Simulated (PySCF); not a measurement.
Gas-phase reaction: 2 TiCl4.NH3 + 4 N ⇌ 2 TiCl4 + 3 N2H2

Energies from PySCF, thermal terms from the rigid-rotor harmonic-oscillator model, ideal gas at 1 bar. † marks an energy on the PBE0/def2-TZVP geometry and frequencies; other levels use their own. MP2 and CCSD(T) freeze the core. Open shells (unrestricted): N (multiplicity 4); the rest are closed-shell singlets. Adducts (TiCl4.NH3) have no counterpoise correction, and HF, PBE, BLYP, B3LYP and PBE0 lack dispersion. TiCl4.NH3: computed as isolated molecules; such fragments, hydroxides, amides, oligomers or adducts are transient or little studied in the gas. MP2 isn't extrapolated to the basis-set limit; its ΔH°(298 K) is -910.0 kJ in def2-SVP and -1020.6 kJ in def2-TZVPP. CCSD(T) isn't extrapolated to the basis-set limit. The harmonic model lacks anharmonicity and excited electronic states, which grow with temperature; levels with a mode under 35 cm⁻¹ are left out. Soft modes under 120 cm⁻¹ make the harmonic entropy rough for TiCl4.NH3, TiCl4. Warning, large T1 diagnostic: TiCl4, TiCl4.NH3 (CCSD(T)/def2-SVP†).

```
level               ΔE electronic, kJ  ΔH°(298 K), kJ  ΔS°(298 K), J/K  ΔG°(1600 K), kJ
------------------  -----------------  --------------  ---------------  ---------------
CCSD(T)/def2-SVP†                -887            -876              -76             -675
M06-2X/def2-TZVP†               -1047           -1036              -76             -835
MP2/def2-SVP†                    -921            -910              -76             -709
PBE0/def2-TZVP                  -1109           -1098              -76             -897
ωB97X-V/def2-TZVP†              -1119           -1108              -76             -907
```
ΔH° is lowest at ωB97X-V/def2-TZVP† and highest at CCSD(T)/def2-SVP†. No reference value is set beside these.
